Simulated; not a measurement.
# Se on Ir(111): change of the work function, part 2 of 4

Aim: the work function of Ir(111) at several coverages of Se (fcc site), and the dipole that each adsorbate carries.

Plane-wave DFT, PBE, built-in PAW.

So far, work function, upper face (eV): step 2 (the clean slab) 5.49.

### Step 3. The covered slab, k-mesh 4×4×1, coverage 0.111 ML

System of this step: Se/Ir(111). The cell holds 37 atoms: 36 Ir and 1 Se. Cell: a = 8.146 Å, b = 8.146 Å, c = 26.819 Å, α = 90.0°, β = 90.0°, γ = 60.0°. Vacuum lies along c.

The clean slab as it ended is repeated in the plane and the adsorbate is set on one face; the cell's size fixes the coverage, and the k-mesh shrinks with it to keep the sampling density about even. Adsorbate and upper layers relax, since the dipole depends on the height.

File input.yaml:

```yaml
crystal:
  lattice:
    - [8.1458701194, 0.0, 0.0]
    - [4.0729350597, 7.0545304593, 0.0]
    - [0.0, 0.0, 26.8191686123]
  atoms:
    - { symbol: Ir, position: [0.0, 0.0, 0.3355808724] }
    - { symbol: Ir, position: [0.1111111111, 0.1111111111, 0.4182465607] }
    - { symbol: Ir, position: [0.2222222222, 0.2222222222, 0.5008160157] }
    - { symbol: Ir, position: [0.0, 0.0, 0.5829890966] }
    - { symbol: Ir, position: [0.0, 0.3333333333, 0.3355808724] }
    - { symbol: Ir, position: [0.1111111111, 0.4444444444, 0.4182465607] }
    - { symbol: Ir, position: [0.2222222222, 0.5555555556, 0.5008160157] }
    - { symbol: Ir, position: [0.0, 0.3333333333, 0.5829890966] }
    - { symbol: Ir, position: [0.0, 0.6666666667, 0.3355808724] }
    - { symbol: Ir, position: [0.1111111111, 0.7777777778, 0.4182465607] }
    - { symbol: Ir, position: [0.2222222222, 0.8888888889, 0.5008160157] }
    - { symbol: Ir, position: [0.0, 0.6666666667, 0.5829890966] }
    - { symbol: Ir, position: [0.3333333333, 0.0, 0.3355808724] }
    - { symbol: Ir, position: [0.4444444444, 0.1111111111, 0.4182465607] }
    - { symbol: Ir, position: [0.5555555556, 0.2222222222, 0.5008160157] }
    - { symbol: Ir, position: [0.3333333333, 0.0, 0.5829890966] }
    - { symbol: Ir, position: [0.3333333333, 0.3333333333, 0.3355808724] }
    - { symbol: Ir, position: [0.4444444444, 0.4444444444, 0.4182465607] }
    - { symbol: Ir, position: [0.5555555556, 0.5555555556, 0.5008160157] }
    - { symbol: Ir, position: [0.3333333333, 0.3333333333, 0.5829890966] }
    - { symbol: Ir, position: [0.3333333333, 0.6666666667, 0.3355808724] }
    - { symbol: Ir, position: [0.4444444444, 0.7777777778, 0.4182465607] }
    - { symbol: Ir, position: [0.5555555556, 0.8888888889, 0.5008160157] }
    - { symbol: Ir, position: [0.3333333333, 0.6666666667, 0.5829890966] }
    - { symbol: Ir, position: [0.6666666667, 0.0, 0.3355808724] }
    - { symbol: Ir, position: [0.7777777778, 0.1111111111, 0.4182465607] }
    - { symbol: Ir, position: [0.8888888889, 0.2222222222, 0.5008160157] }
    - { symbol: Ir, position: [0.6666666667, 0.0, 0.5829890966] }
    - { symbol: Ir, position: [0.6666666667, 0.3333333333, 0.3355808724] }
    - { symbol: Ir, position: [0.7777777778, 0.4444444444, 0.4182465607] }
    - { symbol: Ir, position: [0.8888888889, 0.5555555556, 0.5008160157] }
    - { symbol: Ir, position: [0.6666666667, 0.3333333333, 0.5829890966] }
    - { symbol: Ir, position: [0.6666666667, 0.6666666667, 0.3355808724] }
    - { symbol: Ir, position: [0.7777777778, 0.7777777778, 0.4182465607] }
    - { symbol: Ir, position: [0.8888888889, 0.8888888889, 0.5008160157] }
    - { symbol: Ir, position: [0.6666666667, 0.6666666667, 0.5829890966] }
    - { symbol: Se, position: [0.1111111111, 0.1111111111, 0.6644191276] }
kpoints:
  mp_grid: { grid: [4, 4, 1] }
hamiltonian:
  xc: pbe
scf:
  occupations: { method: fermi_dirac, width: 0.1 }
  convergence: { dr2_threshold: 1.0e-08 }
efield:
  axis: 3
  dipole_correction: true
  ramp_position: 0.97
  ramp_width: 0.06
relax:
  f_tol: 0.02
  max_steps: 60
  constraints:
    - { sites: [0, 1, 4, 5, 8, 9, 12, 13, 16, 17, 20, 21, 24, 25, 28, 29, 32, 33] }
output:
  write_potential: true
  write_density: true
  volumetric_format: npy
```

Run with:

```bash
> dft run input.yaml --threads 4 --pin off --max-ram 16384MiB --backend cpu --events-out ev --progress --plain --runs-dir out
```

Numbers of over 12 decimals in the logs are rounded to 6 here.

What it wrote:

```text
[...]
Crystal: 37 atoms, lattice volume = 1541.171 Å³
Basis set: ecut = 420 eV, 30215 PW (Γ), exchange–correlation on 120×120×360 points (8 copies of the dense FFT grid, shifted against one another)
Bands: 377, of which v1, the nominal top of the filled ones, is band 314 counted from 1 (313 counted from 0)
Symmetry: 6 space group operations
[...]
k-points: 4 of 16 (time reversal used)
[...]
SCF iter   1: F=—  HF=-435126.498077 eV  |F-HF|=—  |Δ(HF+E_count)|=         —  Δρ=7.16e-3  dr2=6.90e0  ethr=1.77e-3  p=0.167 e·Å  D=1.96e-2 V/Å  ΔV_dip=-0.53 eV  dr2_dipole=1.11e0  V_vac-E_F(+/−)=4.71/5.24 eV  ⟨swp⟩=7.2  Hψ=6227  notcnv=0  defer=42
[...]
SCF iter  10: F=-435126.371116 eV  HF=-435126.371116 eV  |F-HF|=4.38e-8  |Δ(HF+E_count)|=   5.15e-8  Δρ=4.14e-7  dr2=2.83e-9  ethr=1.59e-12  p=0.120 e·Å  D=1.40e-2 V/Å  ΔV_dip=-0.38 eV  dr2_dipole=3.53e-12  V_vac-E_F(+/−)=5.13/5.51 eV  ⟨swp⟩=10.0  Hψ=10655  notcnv=0
SCF 1 converged in 10 iterations: F = -435126.371116 eV  dr2 = 2.83e-9
[...]
relax step   1: F+E_penalty+E_count = -435126.37111645 eV  Δ(F+E_penalty+E_count) = +0.000e0 eV  max|allowed force component| = 2.771e0 eV/Å  Δτ_max = 0.0000 Å  (10 SCF iters, accepted)
[...]
SCF iter  10: F=-435126.932590 eV  HF=-435126.932590 eV  |F-HF|=1.20e-8  |Δ(HF+E_count)|=   5.24e-8  Δρ=2.73e-7  dr2=2.18e-9  ethr=1.59e-12  p=0.152 e·Å  D=1.79e-2 V/Å  ΔV_dip=-0.48 eV  dr2_dipole=5.39e-11  V_vac-E_F(+/−)=5.02/5.50 eV  ⟨swp⟩=9.2  Hψ=9676  notcnv=0
SCF 2 converged in 10 iterations: F = -435126.932590 eV  dr2 = 2.18e-9
[...]
relax step   2: F+E_penalty+E_count = -435126.93258982 eV  Δ(F+E_penalty+E_count) = -5.615e-1 eV  max|allowed force component| = 8.889e-1 eV/Å  Δτ_max = 0.1996 Å  (10 SCF iters, accepted)
SCF iter   1: F=—  HF=-435126.979695 eV  |F-HF|=—  |Δ(HF+E_count)|=         —  Δρ=1.71e-3  dr2=3.36e-2  ethr=1.52e-4  p=0.152 e·Å  D=1.79e-2 V/Å  ΔV_dip=-0.48 eV  dr2_dipole=1.13e-4  V_vac-E_F(+/−)=5.02/5.50 eV  ⟨swp⟩=4.0  Hψ=3528  notcnv=0  defer=73
[...]
SCF iter   9: F=-435126.977329 eV  HF=-435126.977329 eV  |F-HF|=1.58e-8  |Δ(HF+E_count)|=   5.90e-8  Δρ=2.68e-7  dr2=1.14e-9  ethr=1.59e-12  p=0.151 e·Å  D=1.77e-2 V/Å  ΔV_dip=-0.48 eV  dr2_dipole=2.02e-12  V_vac-E_F(+/−)=5.02/5.50 eV  ⟨swp⟩=9.8  Hψ=10149  notcnv=0
SCF 3 converged in 9 iterations: F = -435126.977329 eV  dr2 = 1.14e-9
relax step   3: F+E_penalty+E_count = -435126.97732862 eV  Δ(F+E_penalty+E_count) = -4.474e-2 eV  max|allowed force component| = 2.569e-1 eV/Å  Δτ_max = 0.1099 Å  (9 SCF iters, accepted)
[...]
relax step   4: F+E_penalty+E_count = -435126.98227482 eV  Δ(F+E_penalty+E_count) = -4.946e-3 eV  max|allowed force component| = 4.280e-2 eV/Å  Δτ_max = 0.0348 Å  (8 SCF iters, accepted)
SCF iter   1: F=—  HF=-435126.981208 eV  |F-HF|=—  |Δ(HF+E_count)|=         —  Δρ=2.07e-4  dr2=1.52e-3  ethr=7.19e-7  p=0.152 e·Å  D=1.79e-2 V/Å  ΔV_dip=-0.48 eV  dr2_dipole=4.36e-4  V_vac-E_F(+/−)=5.02/5.50 eV  ⟨swp⟩=3.2  Hψ=3216  notcnv=0  defer=73
[...]
SCF iter   7: F=-435126.982695 eV  HF=-435126.982695 eV  |F-HF|=2.28e-8  |Δ(HF+E_count)|=   6.41e-8  Δρ=2.65e-7  dr2=1.72e-9  ethr=1.59e-12  p=0.152 e·Å  D=1.78e-2 V/Å  ΔV_dip=-0.48 eV  dr2_dipole=2.53e-12  V_vac-E_F(+/−)=5.02/5.50 eV  ⟨swp⟩=9.8  Hψ=10147  notcnv=0
SCF 5 converged in 7 iterations: F = -435126.982695 eV  dr2 = 1.72e-9
relax step   5: F+E_penalty+E_count = -435126.98269535 eV  Δ(F+E_penalty+E_count) = -4.205e-4 eV  max|allowed force component| = 9.819e-3 eV/Å  Δτ_max = 0.0059 Å  (7 SCF iters, accepted)
NSCF: frozen V_eff on 4 k-points
[...]
SCF converged after 7 iterations
Free energy (F): -435126.982695 eV
[...]
Internal energy: -435125.743313 eV  (E = F + TS)
E sigma→0 (E₀):  -435126.363004 eV
Entropy (-TS):   -1.239382 eV (-33.497 meV/atom)
Fermi energy:    5.195904 eV
Dipole field:    D = 0.017802 V/Å  (p = 0.151622 e·Å, saw-weighted, corrected)
Work function:   Φ+ = 5.0200 eV   Φ− = 5.4974 eV
[...]
--- Forces (eV/Å), atoms counted from 1 ---
  atom   1  Ir     0.06078468     0.03509405     0.12477782
  atom   2  Ir     0.00000000    -0.00000000    -0.08963270
  atom   3  Ir     0.00075182     0.00043406     0.00126621
  atom   4  Ir     0.00641900     0.00370601     0.00445196
  atom   5  Ir     0.00000000    -0.07018811     0.12477782
  atom   6  Ir    -0.03382921     0.05183812    -0.03002729
  atom   7  Ir     0.00222526    -0.00128475    -0.00005768
  atom   8  Ir    -0.00000000    -0.00741202     0.00445196
  atom   9  Ir     0.04952971    -0.02859599     0.25156390
  atom  10  Ir    -0.06180773     0.00337790    -0.03002729
  atom  11  Ir    -0.00000000    -0.00086812     0.00126621
  atom  12  Ir     0.00302876    -0.00174866     0.00265693
  atom  13  Ir    -0.06078468     0.03509405     0.12477782
  atom  14  Ir     0.02797852    -0.05521602    -0.03002729
  atom  15  Ir    -0.00000000     0.00256951    -0.00005768
  atom  16  Ir    -0.00641900     0.00370601     0.00445196
  atom  17  Ir     0.02166650     0.01250916     0.06734906
  atom  18  Ir     0.00000000    -0.00000000    -0.20444619
  atom  19  Ir    -0.00222526    -0.00128475    -0.00005768
  atom  20  Ir    -0.00498967    -0.00288079    -0.00098374
  atom  21  Ir     0.00000000    -0.02501832     0.06734906
  atom  22  Ir     0.06180773     0.00337790    -0.03002729
  atom  23  Ir    -0.00027793     0.00016047    -0.00176280
  atom  24  Ir    -0.00000000     0.00576158    -0.00098374
  atom  25  Ir     0.00000000     0.05719198     0.25156390
  atom  26  Ir    -0.02797852    -0.05521602    -0.03002729
  atom  27  Ir    -0.00075182     0.00043406     0.00126621
  atom  28  Ir    -0.00000000     0.00349732     0.00265693
  atom  29  Ir    -0.02166650     0.01250916     0.06734906
  atom  30  Ir     0.03382921     0.05183812    -0.03002729
  atom  31  Ir    -0.00000000    -0.00032093    -0.00176280
  atom  32  Ir     0.00498967    -0.00288079    -0.00098374
  atom  33  Ir    -0.04952971    -0.02859599     0.25156390
  atom  34  Ir     0.00000000    -0.00000000    -0.86371904
  atom  35  Ir     0.00027793     0.00016047    -0.00176280
  atom  36  Ir    -0.00302876    -0.00174866     0.00265693
  atom  37  Se    -0.00000000     0.00000000    -0.00981911
  max |Σ_I F_I| component: 4.16e-6 eV/Å
--- Band table (eV) ---
  k-point 0: bands = [... 310 lower, 4.9502, 4.9617, 5.0459, 5.0459, 5.0856, 5.1809, 5.1809, 5.2016, ... 59 higher]
  k-point 1: bands = [... 310 lower, 4.9566, 4.9749, 5.1640, 5.1793, 5.2116, 5.2480, 5.2840, 5.3374, ... 59 higher]
  k-point 2: bands = [... 310 lower, 4.9939, 5.0626, 5.1106, 5.2256, 5.2492, 5.2927, 5.3008, 5.3402, ... 59 higher]
  k-point 3: bands = [... 310 lower, 4.9949, 5.0770, 5.2095, 5.2727, 5.3730, 5.4388, 5.4626, 5.5161, ... 59 higher]
--- Relaxed structure (5 steps of the walk, 5 accepted, 0 SCFs on fresh bases) ---
  F+E_penalty+E_count = -435126.98269535 eV   max|allowed force component| = 9.819e-3 eV/Å
  atoms:
    - { symbol: Ir, position: [1.1111113280699723e-11, 1.1111113280699722e-11, 0.335581] }
    - { symbol: Ir, position: [0.111111, 0.111111, 0.4182465607] }
    - { symbol: Ir, position: [0.221558, 0.221558, 0.501173] }
    - { symbol: Ir, position: [-0.0035249, -0.0035249, 0.585482] }
    - { symbol: Ir, position: [1.1111084274872951e-11, 0.333333, 0.335581] }
    - { symbol: Ir, position: [0.111111, 0.444444, 0.4182465607] }
    - { symbol: Ir, position: [0.222028, 0.555653, 0.500772] }
    - { symbol: Ir, position: [-0.0035249, 0.340383, 0.585482] }
    - { symbol: Ir, position: [-2.2222224060897133e-11, 0.666667, 0.335581] }
    - { symbol: Ir, position: [0.111111, 0.777778, 0.4182465607] }
    - { symbol: Ir, position: [0.221558, 0.890217, 0.501173] }
    - { symbol: Ir, position: [5.1546229118681897e-5, 0.666641, 0.582544] }
    - { symbol: Ir, position: [0.333333, 1.1111113280699722e-11, 0.335581] }
    - { symbol: Ir, position: [0.444444, 0.111111, 0.4182465607] }
    - { symbol: Ir, position: [0.555653, 0.222028, 0.500772] }
    - { symbol: Ir, position: [0.340383, -0.0035249, 0.585482] }
    - { symbol: Ir, position: [0.333333, 0.333333, 0.335581] }
    - { symbol: Ir, position: [0.444444, 0.444444, 0.4182465607] }
    - { symbol: Ir, position: [0.555653, 0.555653, 0.500772] }
    - { symbol: Ir, position: [0.335561, 0.335561, 0.582881] }
    - { symbol: Ir, position: [0.333333, 0.666667, 0.335581] }
    - { symbol: Ir, position: [0.444444, 0.777778, 0.4182465607] }
    - { symbol: Ir, position: [0.555056, 0.889139, 0.500991] }
    - { symbol: Ir, position: [0.335561, 0.662211, 0.582881] }
    - { symbol: Ir, position: [0.666667, -2.2222204306928902e-11, 0.335581] }
    - { symbol: Ir, position: [0.777778, 0.111111, 0.4182465607] }
    - { symbol: Ir, position: [0.890217, 0.221558, 0.501173] }
    - { symbol: Ir, position: [0.666641, 5.1546229118711265e-5, 0.582544] }
    - { symbol: Ir, position: [0.666667, 0.333333, 0.335581] }
    - { symbol: Ir, position: [0.777778, 0.444444, 0.4182465607] }
    - { symbol: Ir, position: [0.889139, 0.555056, 0.500991] }
    - { symbol: Ir, position: [0.662211, 0.335561, 0.582881] }
    - { symbol: Ir, position: [0.666667, 0.666667, 0.335581] }
    - { symbol: Ir, position: [0.777778, 0.777778, 0.4182465607] }
    - { symbol: Ir, position: [0.889139, 0.889139, 0.500991] }
    - { symbol: Ir, position: [0.666641, 0.666641, 0.582544] }
    - { symbol: Se, position: [0.111111, 0.111111, 0.654045] }
```

Wall time 11 min (4 threads of Arm Neoverse V1, shared host); peak memory 9.8 GiB; 33 min of CPU time.

The steps of the relaxation:

| step | energy less that of the first step (eV) | largest force component (eV/Å) |
| --- | --- | --- |
| 1 | 0.0000 | 2.7714 |
| 2 | -0.5615 | 0.8889 |
| 3 | -0.6062 | 0.2569 |
| 4 | -0.6112 | 0.0428 |
| 5 | -0.6116 | 0.0098 |

The run keeps the 6 symmetry operations that it works with, so distortions that break them were not tested.

The atoms that moved most (Å):

| atom | dx | dy | dz | length |
| --- | --- | --- | --- | --- |
| Se37 | 0.000 | 0.000 | -0.278 | 0.278 |
| Ir8 | 0.000 | 0.050 | 0.067 | 0.083 |
| Ir4 | -0.043 | -0.025 | 0.067 | 0.083 |
| Ir16 | 0.043 | -0.025 | 0.067 | 0.083 |
| Ir32 | -0.027 | 0.016 | -0.003 | 0.032 |
| Ir20 | 0.027 | 0.016 | -0.003 | 0.032 |
| Ir24 | 0.000 | -0.031 | -0.003 | 0.032 |
| Ir11 | 0.000 | 0.009 | 0.010 | 0.013 |

The relaxed structure:

```cif
data_structure
_symmetry_space_group_name_H-M 'P 1'
_symmetry_Int_Tables_number 1
_cell_length_a 8.1459
_cell_length_b 8.1459
_cell_length_c 26.8192
_cell_angle_alpha 90.000
_cell_angle_beta 90.000
_cell_angle_gamma 60.000
_cell_volume 1541.17
loop_
_atom_site_label
_atom_site_type_symbol
_atom_site_fract_x
_atom_site_fract_y
_atom_site_fract_z
_atom_site_occupancy
Ir1 Ir 0.00000 0.00000 0.33558 1
Ir2 Ir 0.11111 0.11111 0.41825 1
Ir3 Ir 0.22156 0.22156 0.50117 1
Ir4 Ir 0.99648 0.99648 0.58548 1
Ir5 Ir 0.00000 0.33333 0.33558 1
Ir6 Ir 0.11111 0.44444 0.41825 1
Ir7 Ir 0.22203 0.55565 0.50077 1
Ir8 Ir 0.99648 0.34038 0.58548 1
Ir9 Ir 0.00000 0.66667 0.33558 1
Ir10 Ir 0.11111 0.77778 0.41825 1
Ir11 Ir 0.22156 0.89022 0.50117 1
Ir12 Ir 0.00005 0.66664 0.58254 1
Ir13 Ir 0.33333 0.00000 0.33558 1
Ir14 Ir 0.44444 0.11111 0.41825 1
Ir15 Ir 0.55565 0.22203 0.50077 1
Ir16 Ir 0.34038 0.99648 0.58548 1
Ir17 Ir 0.33333 0.33333 0.33558 1
Ir18 Ir 0.44444 0.44444 0.41825 1
Ir19 Ir 0.55565 0.55565 0.50077 1
Ir20 Ir 0.33556 0.33556 0.58288 1
Ir21 Ir 0.33333 0.66667 0.33558 1
Ir22 Ir 0.44444 0.77778 0.41825 1
Ir23 Ir 0.55506 0.88914 0.50099 1
Ir24 Ir 0.33556 0.66221 0.58288 1
Ir25 Ir 0.66667 0.00000 0.33558 1
Ir26 Ir 0.77778 0.11111 0.41825 1
Ir27 Ir 0.89022 0.22156 0.50117 1
Ir28 Ir 0.66664 0.00005 0.58254 1
Ir29 Ir 0.66667 0.33333 0.33558 1
Ir30 Ir 0.77778 0.44444 0.41825 1
Ir31 Ir 0.88914 0.55506 0.50099 1
Ir32 Ir 0.66221 0.33556 0.58288 1
Ir33 Ir 0.66667 0.66667 0.33558 1
Ir34 Ir 0.77778 0.77778 0.41825 1
Ir35 Ir 0.88914 0.88914 0.50099 1
Ir36 Ir 0.66664 0.66664 0.58254 1
Se37 Se 0.11111 0.11111 0.65405 1
```

Numbers from this step:

| Item | Value |
| --- | --- |
| energy at zero smearing | -435126.3630 eV |
| work function, upper face | 5.020 eV |
| work function, lower face | 5.497 eV |
| dipole along the normal | 0.1516 e·Å |
| step between the vacuum levels | -0.4774 eV |

Running mean over 2.217 Å of the planar mean; the ramp of the sawtooth is left out. The electron's electrostatic potential energy less the Fermi level by z:

z (Å), electron's electrostatic potential energy less the Fermi level (eV) and a bar from the least value:
```
      3.5        5.5 ##############################
      4.0        5.5 ##############################
      4.5        5.5 ##############################
      5.0        5.5 ##############################
      5.5        5.5 ##############################
      6.0        5.4 ##############################
      6.5        5.2 ##############################
      7.0        4.3 ############################
      7.5        0.8 #######################
      8.0       -5.5 #############
      8.5      -10.8 ####
      9.0      -12.7 #
      9.5      -13.1 #
     10.0      -13.3 
     10.5      -13.4 
     11.0      -13.5 
     11.5      -13.6 
     12.0      -13.5 
     12.5      -13.5 
     13.0      -13.5 
     13.5      -13.5 
     14.0      -13.5 
     14.5      -13.4 
     15.0      -13.3 
     15.5      -13.0 #
     16.0      -12.1 ##
     16.5       -8.1 #########
     17.0       -2.1 ##################
     17.5        2.2 #########################
     18.0        3.7 ###########################
     18.5        4.3 ############################
     19.0        4.7 #############################
     19.5        4.9 #############################
     20.0        5.0 #############################
     20.5        5.0 #############################
     21.0        5.0 #############################
     21.5        5.0 #############################
     22.0        5.0 #############################
     22.5        5.0 #############################
     23.0        5.0 #############################
     23.5        5.0 #############################
```

The relaxation took 5 steps and lowered the energy by 0.61 eV; the largest force on the free atoms ends at 0.0098 eV/Å.

The covered face has 5.02 eV, -0.47 eV against the clean one; the bare back face has moved by +0.00 eV, a measure of how thin the slab is.

(Part 2 of 4 ends here.)

[Logs are printed without paths, hosts, clocks, repeated set-up lines and the standing remarks that a program may print on its own settings, such as how far it seeks lower states.]

[Hosts, paths, dates, database ids (printed as entryN), source tags and the programs' standing remarks are cut or masked in the printed files.]

[Maps of the electrostatic potential energy from the program leave out the sawtooth potential of an applied field or a dipole correction, so their vacuum need not be flat; planar profiles and work functions include it.]
